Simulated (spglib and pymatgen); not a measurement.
## Na2Gd2Ti3O10 structure problem

Space group I4/mmm (No. 139); a = 3.832 Å, b = 3.832 Å, c = 28.615 Å, α = 90.00°, β = 90.00°, γ = 90.00°

| atom | site | symmetry | x | y | z |
|---|---|---|---|---|---|
| Na | 4e | 4mm | 0.0000 | 0.0000 | 0.2879 |
| Gd | 4e | 4mm | 0.0000 | 0.0000 | 0.4242 |
| Ti | 4e | 4mm | 0.0000 | 0.0000 | 0.1460 |
| Ti | 2a | 4/mmm | 0.0000 | 0.0000 | 0.0000 |
| O | 8g | 2mm. | 0.0000 | 0.5000 | 0.1307 |
| O | 4e | 4mm | 0.0000 | 0.0000 | 0.2077 |
| O | 4c | mmm. | 0.0000 | 0.5000 | 0.0000 |
| O | 4e | 4mm | 0.0000 | 0.0000 | 0.0676 |

Problem. Compute the powder pattern for Fe Kα radiation (λ = 1.93735 Å).

Solution. Simulated powder pattern, Fe Kα, λ = 1.93735 Å (kinematic, ideal powder, no thermal factors, no anomalous dispersion; the 30 strongest lines at most, above 1 %, up to 2θ = 90°):

```tsv
2θ (°)	I/Imax (%)	hkl
7.76	100	(002)
15.56	12	(004)
23.44	6.9	(006)
29.56	11	(101)
31.43	1.6	(008)
31.62	2.5	(103)
35.43	21	(105)
40.55	52	(107)
41.90	28	(110)
42.68	3.7	(112)
46.64	1.7	(109)
47.94	2.1	(0 0 12)
48.56	12	(116)
53.30	12	(118)
53.50	3.6	(1 0 11)
56.58	9.5	(0 0 14)
60.75	19	(200)
61.00	2.9	(1 0 13)
61.35	2.8	(202)
65.52	5.2	(1 1 12)
66.04	2.3	(206)
68.99	3.0	(211)
72.33	5.7	(215)
72.83	11	(1 1 14)
75.61	18	(217)
80.87	2.1	(2 0 12)
85.21	2.1	(2 1 11)
87.43	3.7	(1 0 19)
87.74	11	(2 0 14)
89.90	1.3	(1 1 18)
```

The structure is the DFT-relaxed one (GGA, GGA+U or r2SCAN) of Materials Project entry mp-20763. Worked out with spglib and pymatgen to 0.01 Å.
